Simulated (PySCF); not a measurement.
Gas-phase reaction: c-Si₃H₆ + 3 F ⇌ 3 SiHF + 3 H

Computed with PySCF and rigid-rotor harmonic-oscillator thermochemistry at 1 bar. † marks an energy on the PBE0/def2-TZVP geometry and frequencies; other levels use their own. MP2 freezes the core. 6-31G* has spherical d functions here. Open shells (unrestricted): F (multiplicity 2), H (multiplicity 2); the rest are closed-shell singlets. Spin-orbit splitting is ignored; it lowers the true energy and changes the entropy of F. c-Si₃H₆, SiHF: computed as isolated molecules; such fragments, hydroxides, amides, oligomers or adducts are transient or little studied in the gas. MP2 isn't extrapolated to the basis-set limit.

PBE0/def2-QZVP† gives ΔH°(298 K) = -245 kJ.

Q: What do MP2/def2-SVP†, PBE0/def2-TZVP, HF/6-31G* give?

A: MP2/def2-SVP†: -296 kJ; PBE0/def2-TZVP: -234 kJ; HF/6-31G*: -92 kJ. For scale, ΔH°(298 K) is -245 kJ at this level, -324 kJ at ωB97M-V/def2-TZVP†, and runs from -392 to -92 kJ over the 20 levels computed.
